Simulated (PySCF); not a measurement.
Gas-phase reaction: Si(OH)4 + 6 SiCl3 = 3 SiCl2 + 4 SiCl3OH

Energies from PySCF (xtb for GFN2), thermal terms from the rigid-rotor harmonic-oscillator model, ideal gas at 1 bar. † marks an energy on the PBE0/def2-TZVP geometry and frequencies; other levels use their own. 6-31G* has spherical d functions here. Open shells (unrestricted): SiCl3 (multiplicity 2); the rest are closed-shell singlets. GFN2 has no spin-polarisation term. B3LYP is the form with VWN-RPA correlation. SiCl3OH: computed as isolated molecules; such fragments, hydroxides, amides, oligomers or adducts are transient or little studied in the gas. The harmonic model lacks anharmonicity and excited electronic states, which grow with temperature; levels with a mode under 35 cm⁻¹ are left out. Internal rotation in Si(OH)4, SiCl3OH is treated as a harmonic vibration of one conformer, which makes the entropy rough.

ΔH° and ΔS° at 298 K: B3LYP/6-31G* -507 kJ, 3 J/K; B3LYP/def2-TZVP† -494 kJ, 5 J/K; BLYP/def2-TZVP† -488 kJ, 5 J/K; GFN2-xTB -551 kJ, -2 J/K; HF/6-31G* -349 kJ, 6 J/K.

Q: With the heat capacities included, give log10 K (1 bar) at 500, 600, 1400, 1600, 2000 K from B3LYP/6-31G*, B3LYP/def2-TZVP†, BLYP/def2-TZVP†, GFN2-xTB, HF/6-31G*.

A: 
| T (K) | B3LYP/6-31G* | B3LYP/def2-TZVP† | BLYP/def2-TZVP† | GFN2-xTB | HF/6-31G* |
|---|---|---|---|---|---|
| 500 | 53.1 | 51.9 | 51.3 | 57.5 | 36.8 |
| 600 | 44.3 | 43.3 | 42.8 | 47.9 | 30.7 |
| 1400 | 19.1 | 18.7 | 18.5 | 20.5 | 13.4 |
| 1600 | 16.7 | 16.4 | 16.3 | 18.0 | 11.8 |
| 2000 | 13.4 | 13.2 | 13.1 | 14.4 | 9.6 |
